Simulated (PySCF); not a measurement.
Gas-phase reaction: c-Si3H6 + 3 (CH3)2Si → 6 H2CSiH2

Energies from PySCF, thermal terms from the rigid-rotor harmonic-oscillator model, ideal gas at 1 bar. † marks an energy on the PBE0/def2-TZVP geometry and frequencies; other levels use their own. CCSD(T) freezes the core. 6-31G* has spherical d functions here. All species are closed-shell singlets. B3LYP is the form with VWN-RPA correlation. No R ln 2 is added for the mirror-image form of (CH3)2Si. c-Si3H6, (CH3)2Si, H2CSiH2: computed as isolated molecules; such fragments, hydroxides, amides, oligomers or adducts are transient or little studied in the gas. CCSD(T) isn't extrapolated to the basis-set limit; its ΔH°(298 K) is 444.4 kJ in def2-SVP and 450.3 kJ in def2-TZVPP. The harmonic model lacks anharmonicity and excited electronic states, which grow with temperature; levels with a mode under 35 cm⁻¹ are left out. Internal rotation in (CH3)2Si is treated as a harmonic vibration of one conformer, which makes the entropy rough.

```json
[
 {"level": "B3LYP/6-31G*", "ΔE electronic, kJ": "537", "ΔH°(298 K), kJ": "479", "ΔS°(298 K), J/K": "269", "ΔG°(1000 K), kJ": "213"},
 {"level": "B3LYP/def2-TZVP†", "ΔE electronic, kJ": "471", "ΔH°(298 K), kJ": "417", "ΔS°(298 K), J/K": "272", "ΔG°(1000 K), kJ": "150"},
 {"level": "BLYP/def2-TZVP†", "ΔE electronic, kJ": "414", "ΔH°(298 K), kJ": "360", "ΔS°(298 K), J/K": "272", "ΔG°(1000 K), kJ": "94"},
 {"level": "CCSD(T)/def2-SVP†", "ΔE electronic, kJ": "499", "ΔH°(298 K), kJ": "444", "ΔS°(298 K), J/K": "272", "ΔG°(1000 K), kJ": "178"},
 {"level": "LDA/def2-TZVP†", "ΔE electronic, kJ": "591", "ΔH°(298 K), kJ": "536", "ΔS°(298 K), J/K": "272", "ΔG°(1000 K), kJ": "270"},
 {"level": "ωB97X-V/def2-TZVP†", "ΔE electronic, kJ": "577", "ΔH°(298 K), kJ": "523", "ΔS°(298 K), J/K": "272", "ΔG°(1000 K), kJ": "256"}
]
```
ΔH° is lowest at BLYP/def2-TZVP† and highest at LDA/def2-TZVP†. No reference value is set beside these.
